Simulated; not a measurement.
Eight cases of atomisation energy of first-row species (electronic energies, kJ/mol), geometries: B3LYP-D3(BJ)/def2-TZVP. Functionals by the program in def2-TZVPD; columns hold the difference against the high level (AFQMC by cisd_afqmc): A = CCSD(T)/CBS(cc-pVTZ,cc-pVQZ) + [CCSDT(Q) - CCSD(T)]/cc-pVDZ + core + X2C. The cases were drawn at random from those of this class that have a high level and all functionals, leaving out states under which another spin lies or may lie. Left out are anions, K, Ca, elements past Kr, ionisation of Li, Na and Mg, pi-pi* triplets of linear molecules and other triplets made from a closed-shell parent. Runs that doubt their state, and full CI more than 15 mEh from coupled cluster, are set aside; a case stays where another high level and all functionals remain. AFQMC serves as high level only in triple zeta or larger, with a steady walk, a bar under 0.8 kcal/mol and agreement with other high levels or trials where they ran; where none ran, an unstable determinant or (outside 3d species) a high T1 diagnostic also bars it, so strongly correlated cases are thinned. No case was kept or dropped by the size of a functional's miss. Each difference is the functional minus the high level; affinities count positive where energy is released, gaps as the second state minus the first. Open shells are spin-unrestricted; no spin-orbit coupling. CBS(X,Y): correlation extrapolated as X^-3, Hartree-Fock from the larger set. A bracket is a step between two methods taken in the basis named. Functionals run without relativity, which enters their misses. '+ core + X2C': CCSD(T) terms for core correlation (cc-pwCVTZ) and scalar relativity (cc-pVTZ-DK). For partners of very few electrons the exact lower level stands in for a higher one.

```
case                                         level   value
-------------------------------------------  -----  ------
CH2NO (SMILES [NH]C=O, doublet)                  A  1860.4
BNH2F (SMILES FB[NH], doublet)                   A  1812.8
C3H8O (SMILES CC(C)O)                            A  4647.5
C2H5O (SMILES [CH2]CO, doublet)                  A  2934.0
C2H6N (SMILES C[N]C, doublet)                    A  3218.0
C3H6 (SMILES C=CC)                               A  3607.2
C3H2O3 (1,3-dioxol-2-one, SMILES O=c1occo1)      A  3833.1
C2H5O (SMILES O(C)[CH2], doublet)                A  2911.2
```

Task: Predict the difference of PBE, r2SCAN, CAM-B3LYP for each case and sum up.

Result: 
| case | PBE | r2SCAN | CAM-B3LYP |
|---|---|---|---|
| CH2NO (SMILES [NH]C=O, doublet) | 108.9 | 20.9 | 21.1 |
| BNH2F (SMILES FB[NH], doublet) | 64.5 | 23.5 | 33.8 |
| C3H8O (SMILES CC(C)O) | 44.4 | -20.0 | -11.1 |
| C2H5O (SMILES [CH2]CO, doublet) | 54.0 | 8.7 | 5.0 |
| C2H6N (SMILES C[N]C, doublet) | 71.0 | 8.8 | 25.9 |
| C3H6 (SMILES C=CC) | 45.1 | -9.7 | -3.3 |
| C3H2O3 (1,3-dioxol-2-one, SMILES O=c1occo1) | 197.1 | 31.3 | -6.2 |
| C2H5O (SMILES O(C)[CH2], doublet) | 62.8 | 11.9 | 14.6 |
PBE: mean +81.0, mean absolute 81.0, median absolute 63.7, largest +197.1; r2SCAN: mean +9.4, mean absolute 16.8, median absolute 16.0, largest +31.3; CAM-B3LYP: mean +10.0, mean absolute 15.1, median absolute 12.9, largest +33.8 kJ/mol. PBE lies above in 8 and below in 0 of the eight.
